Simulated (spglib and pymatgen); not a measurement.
Data:

```xyz
20
Lattice="7.5342 0.0000 0.0000 0.0000 15.4026 0.0000 0.0000 0.0000 3.8916" Properties=species:S:1:pos:R:3 pbc="T T T"
La     4.5757     3.3340     0.0000
La     2.9585    12.0686     0.0000
La     0.8086     4.3673     0.0000
La     6.7257    11.0353     0.0000
La     5.6166    14.8489     0.0000
La     1.9176     0.5537     0.0000
La     1.8495     8.2550     0.0000
La     5.6847     7.1476     0.0000
In     3.1953     5.7130     1.9458
In     4.3389     9.6896     1.9458
In     6.9625     1.9883     1.9458
In     0.5718    13.4143     1.9458
Ni     4.1934     1.1304     1.9458
Ni     3.3408    14.2722     1.9458
Ni     0.4263     6.5709     1.9458
Ni     7.1079     8.8317     1.9458
Ni     2.3157     2.7766     1.9458
Ni     5.2185    12.6260     1.9458
Ni     6.0828     4.9247     1.9458
Ni     1.4514    10.4779     1.9458
```

Problem. Find the space group, the conventional cell and the occupied Wyckoff positions.

Solution. Orthorhombic, point group mmm, Pearson symbol oP20; the primitive cell holds 20 atoms. Sites, in one of the equivalent choices of origin:

Space group Pbam (No. 55); a = 7.5342 Å, b = 15.4026 Å, c = 3.8916 Å, α = β = γ = 90.00°

| atom | site | symmetry | x | y | z |
|---|---|---|---|---|---|
| La | 4g | ..m | 0.1073 | 0.2835 | 0.0000 |
| La | 4g | ..m | 0.2545 | 0.0360 | 0.0000 |
| In | 4h | ..m | 0.4241 | 0.3709 | 0.5000 |
| Ni | 4h | ..m | 0.0566 | 0.4266 | 0.5000 |
| Ni | 4h | ..m | 0.3074 | 0.1803 | 0.5000 |

The structure is the DFT-relaxed one (GGA, GGA+U or r2SCAN) of Materials Project entry mp-1106017. (spglib and pymatgen; tolerance 0.01 Å.)
